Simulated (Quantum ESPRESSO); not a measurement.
```
BaSrH2I2
1.0
    4.45162     0.00000     0.00000
    0.00000     4.45162     0.00000
    0.00000     0.00000     9.22795
Ba Sr H I
1 1 2 2
Direct
  0.00000   0.50000   0.14995
  0.50000   0.00000   0.85191
  0.50000   0.50000   0.99140
  0.00000   0.00000   0.99140
  0.00000   0.50000   0.69166
  0.50000   0.00000   0.32367
```
The cell was made here from a computed Materials Project entry: one of 2 Sr replaced by Ba, cell and atoms relaxed (PBE without dispersion, pw.x of a modified build of Quantum ESPRESSO, symmetry kept). The parent is SrHI in P4/nmm; whether this form has been observed was not checked. The swapped cell is a model, not a known phase. Stability against distortions was not tested. The layers lie 3.4 Å apart; this gap hangs on dispersion, and neither it nor the stacking was checked against the measured crystal.

A lattice sum over point charges, one formal value an element (Sr +2, H -1, I -1, Ba +2), with no Sternheimer factor, costs far less than a self-consistent run. Taken along the main axis of each site's self-consistent tensor, it gives:

```csv
site,"V along that axis, point charges (a.u.)"
Ba (atom 1),-0.003
Sr (atom 2),0.005
I1 (atom 5),-0.007
```

Question: How do the values of PBE PAW (JTH datasets; density from pw.x of Quantum ESPRESSO, gradients reconstructed from it by a script) compare?

Answer: 
```json
[
 {"site": "Ba", "Vzz, PAW (a.u.)": "0.493", "PAW over point charges": "–"},
 {"site": "Sr", "Vzz, PAW (a.u.)": "0.386", "PAW over point charges": "74"},
 {"site": "I1", "Vzz, PAW (a.u.)": "-0.595", "PAW over point charges": "83"}
]
```
  Cores are frozen. Ba, Sr, I had no test against all-electron runs. Spin–orbit coupling is left out, a limit on Ba, I.
